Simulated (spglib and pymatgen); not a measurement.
This cell was written in a non-standard basis with a shifted origin.

```yaml
crystal:
  lattice:
    - [5.51494, 0.00000, 7.27389]
    - [-5.51494, -13.75307, 7.27389]
    - [5.51494, 0.00000, 0.00000]
  atoms:
    - { symbol: O, position: [0.70926, 0.38498, 0.50950] }
    - { symbol: O, position: [0.56516, 0.71355, 0.35266] }
    - { symbol: O, position: [0.20926, 0.88498, 0.62444] }
    - { symbol: O, position: [0.07896, 0.29441, 0.29368] }
    - { symbol: O, position: [0.15982, 0.71355, 0.25800] }
    - { symbol: O, position: [0.67286, 0.38498, 0.04590] }
    - { symbol: O, position: [0.53260, 0.91724, 0.46324] }
    - { symbol: O, position: [0.65982, 0.21355, 0.63196] }
    - { symbol: O, position: [0.97126, 0.62298, 0.60044] }
    - { symbol: O, position: [0.48430, 0.29441, 0.38834] }
    - { symbol: O, position: [0.03260, 0.41724, 0.08854] }
    - { symbol: O, position: [0.98430, 0.79441, 0.01438] }
    - { symbol: O, position: [0.61152, 0.59072, 0.55780] }
    - { symbol: O, position: [0.85912, 0.09072, 0.93550] }
    - { symbol: O, position: [0.82206, 0.00398, 0.32317] }
    - { symbol: O, position: [0.93486, 0.62298, 0.13684] }
    - { symbol: O, position: [0.32206, 0.00398, 0.32317] }
    - { symbol: O, position: [0.78500, 0.91724, 0.71084] }
    - { symbol: O, position: [0.47126, 0.12298, 0.48550] }
    - { symbol: O, position: [0.06516, 0.21355, 0.72662] }
    - { symbol: O, position: [0.11152, 0.09072, 0.18310] }
    - { symbol: O, position: [0.32206, 0.50398, 0.82317] }
    - { symbol: O, position: [0.17286, 0.88498, 0.16084] }
    - { symbol: O, position: [0.35912, 0.59072, 0.31020] }
    - { symbol: O, position: [0.82206, 0.50398, 0.82317] }
    - { symbol: O, position: [0.43486, 0.12298, 0.02190] }
    - { symbol: O, position: [0.57896, 0.79441, 0.91972] }
    - { symbol: O, position: [0.28500, 0.41724, 0.33614] }
    - { symbol: Tc, position: [0.69828, 0.11094, 0.35300] }
    - { symbol: Tc, position: [0.44584, 0.39702, 0.39152] }
    - { symbol: Tc, position: [0.41220, 0.89702, 0.32698] }
    - { symbol: Tc, position: [0.19828, 0.61094, 0.25482] }
    - { symbol: Tc, position: [0.73192, 0.61094, 0.22118] }
    - { symbol: Tc, position: [0.94584, 0.89702, 0.29334] }
    - { symbol: Tc, position: [0.23192, 0.11094, 0.31936] }
    - { symbol: Tc, position: [0.91220, 0.39702, 0.42516] }
```

Task: Reduce this cell to its standard setting and name the space group.

Result: Orthorhombic, point group mmm, Pearson symbol oP36; the primitive cell holds 36 atoms. Sites, in one of the equivalent choices of origin:

Space group Pbca (No. 61); a = 5.5149 Å, b = 13.7531 Å, c = 7.2739 Å, α = 90.00°, β = 90.00°, γ = 90.00°

```
atom  site  symmetry       x       y       z
----  ----  --------  ------  ------  ------
Tc      8c         1  0.2991  0.3930  0.0168
O       8c         1  0.0627  0.0867  0.3762
O       4a        -1  0.0000  0.0000  0.0000
O       8c         1  0.1925  0.3810  0.2318
O       8c         1  0.4370  0.2096  0.4527
```

Coordinates from mp-27485 of the Materials Project (computed, not measured). By spglib and pymatgen, symprec 0.01 Å.
